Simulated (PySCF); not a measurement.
Gas-phase reaction: (CH3)3SiOH + 3 CH3Si(OH)3 ⇌ 3 CH3CO (acetyl) + 4 H3SiOH + 3 OH

Computed with PySCF and rigid-rotor harmonic-oscillator thermochemistry at 1 bar. † marks an energy on the PBE0/def2-TZVP geometry and frequencies; other levels use their own. MP2 freezes the core. Open shells (unrestricted): CH3CO (acetyl) (multiplicity 2), OH (multiplicity 2); the rest are closed-shell singlets. Spin-orbit splitting is ignored; it lowers the true energy and changes the entropy of OH. CH3Si(OH)3, H3SiOH: computed as isolated molecules; such fragments, hydroxides, amides, oligomers or adducts are transient or little studied in the gas. MP2 isn't extrapolated to the basis-set limit.

PBE0/def2-TZVP gives ΔH°(298 K) = 2499 kJ.

### Question
What do ωB97M-V/def2-TZVP†, MP2/def2-SVP†, MP2/def2-TZVPP† give?

### Answer
ωB97M-V/def2-TZVP†: 2577 kJ; MP2/def2-SVP†: 2439 kJ; MP2/def2-TZVPP†: 2690 kJ. For scale, ΔH°(298 K) is 2499 kJ at this level, 2577 kJ at ωB97M-V/def2-TZVP†, and runs from 1918 to 2898 kJ over the 18 levels computed († marks an energy on the PBE0/def2-TZVP geometry).
